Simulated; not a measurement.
Converging the k-point mesh: MgF2 (P2, 6 atoms in the cell)

```
CELL_PARAMETERS angstrom
      4.66720     0.00000     0.00000
      0.00000     4.75863     0.00000
      0.00000     0.00000     3.10779
ATOMIC_POSITIONS crystal
  Mg 0.50000 0.50000 0.51609
  Mg 0.00000 0.00000 0.00000
  F  0.78583 0.17982 0.50000
  F  0.21417 0.82018 0.50000
  F  0.28583 0.32018 0.00000
  F  0.71417 0.67982 0.00000
```

Method: PBEsol, default PAW files made with PBE (plane waves).

Base settings: basis.ecutwfc = 30.9 Ry; kpoints.mp_grid.grid = 5 5 8; hamiltonian.xc = pbesol; hamiltonian.pseudopotentials = {kind: paw} (the program's default PAW files); scf.occupations.method = fermi_dirac; scf.occupations.width = 0.0037 Ry.

The second cell is the first with its lattice scaled by 0.98.

Only quantities that move along the ladder and can be compared are tabulated.

The count of work is k-points × plane waves × bands × iterations; it is no time. Core times come from one kind of shared machine, to one figure; runs under 30 s give none.

The starting cell comes from a database of computed structures (which also holds hypothetical and non-ambient phases and stackings), without a prior relaxation at this level. Its lattice was rescaled by up to half a per cent. One atom was moved a little off its site on purpose. In the base run, with a pressure of about -4 GPa the cell is away from its equilibrium volume at this level. The program's pressure includes its estimate of the finite-basis (Pulay) stress.

| kpoints.mp_grid.grid | free energy less the last step's (meV/atom) | energy of the compressed cell less the first (meV/atom) | pressure (GPa) | largest difference of a force vector from the last step's (eV/Å) | gap on the mesh (eV) | count of work / last | core time / last (rough) |
|---|---|---|---|---|---|---|---|
| 1 1 2 | 33.34 | -9.52 | -4.80 | 0.032 | 6.587 | 0.0015 | – |
| 2 2 2 | 18.73 | -6.02 | -4.13 | 0.013 | 6.592 | 0.0059 | – |
| 2 2 3 | 1.37 | -7.59 | -4.45 | 0.002 | 6.603 | 0.0059 | – |
| 3 2 4 | 0.38 | -7.77 | -4.48 | 0.001 | 6.604 | 0.0088 | – |
| 3 3 4 | 0.04 | -7.62 | -4.48 | 0.000 | 6.604 | 0.011 | – |
| 3 3 5 | -0.03 | -7.66 | -4.48 | 0.000 | 6.605 | 0.011 | – |
| 4 4 5 | 0.00 | -7.64 | -4.48 | 0.000 | 6.605 | 0.022 | – |
| 4 4 6 | -0.01 | -7.68 | -4.48 | 0.000 | 6.605 | 0.029 | – |
| 5 5 7 | 0.00 | -7.63 | -4.48 | 0.000 | 6.605 | 0.038 | – |
| 5 5 8 | 0.00 | -7.61 | -4.48 | 0.000 | 6.605 | 0.048 | – |
| 6 6 8 | 0.00 | -7.65 | -4.48 | 0.000 | 6.605 | 0.074 | – |
| 6 6 9 | -0.01 | -7.63 | -4.48 | 0.000 | 6.605 | 0.074 | – |
| 7 7 10 | 0.00 | -7.65 | -4.48 | 0.000 | 6.605 | 0.11 | – |
| 8 7 11 | -0.01 | -7.63 | -4.48 | 0.000 | 6.605 | 0.13 | – |
| 8 8 12 | 0.00 | -7.64 | -4.48 | 0.000 | 6.605 | 0.18 | 0.2 |
| 9 9 14 | 0.00 | -7.64 | -4.48 | 0.000 | 6.605 | 0.24 | 0.2 |
| 10 10 15 | 0.01 | -7.65 | -4.48 | 0.000 | 6.605 | 0.31 | 0.3 |
| 11 11 17 | 0.00 | -7.65 | -4.48 | 0.000 | 6.605 | 0.40 | 0.4 |
| 13 12 19 | 0.00 | -7.64 | -4.48 | 0.000 | 6.605 | 0.58 | 0.6 |
| 14 14 21 | 0.00 | -7.64 | -4.48 | 0.000 | 6.605 | 0.81 | 0.8 |
| 15 15 23 | 0.00 | -7.64 | -4.48 | 0.000 | 6.605 | 1.0 | 1 |

Coarsest kpoints.mp_grid.grid that holds the free energy within 1 meV/atom of the last step, with all finer ones: 3 2 4, at 0.0088 of the last step's count of work; the step before is off by 1.4 meV/atom.

Coarsest kpoints.mp_grid.grid that holds the forces within 0.005 eV/Å of the last step, with all finer ones: 2 2 3, at 0.0059 of the last step's count of work; the step before is off by 0.013 eV/Å.

The energy difference between the two cells stays within 1 meV/atom of the last step's from 2 2 3 on, the total only from 3 2 4 on: much of the error is common to both cells and cancels.

Keys are those of the program.
